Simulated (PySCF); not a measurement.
Gas-phase reaction: 3 BHF₂ → BH₂F + 2 BF₂ + HF

Energies from PySCF, thermal terms from the rigid-rotor harmonic-oscillator model, ideal gas at 1 bar. † marks an energy on the PBE0/def2-TZVP geometry and frequencies; other levels use their own. MP2 freezes the core. 6-31G* has spherical d functions here. Open shells (unrestricted): BF₂ (multiplicity 2); the rest are closed-shell singlets. BH₂F: computed as isolated molecules; such fragments, hydroxides, amides, oligomers or adducts are transient or little studied in the gas. MP2 isn't extrapolated to the basis-set limit.

HF/6-31G* gives ΔH°(298 K) = 598 kJ.

Q: What do MP2/def2-SVP†, PBE0/def2-TZVP, M06-2X/def2-TZVP† give?

A: MP2/def2-SVP†: 650 kJ; PBE0/def2-TZVP: 612 kJ; M06-2X/def2-TZVP†: 623 kJ. For scale, ΔH°(298 K) is 598 kJ at this level, 648 kJ at ωB97M-V/def2-TZVP†, and runs from 552 to 717 kJ over the 20 levels computed († marks an energy on the PBE0/def2-TZVP geometry).
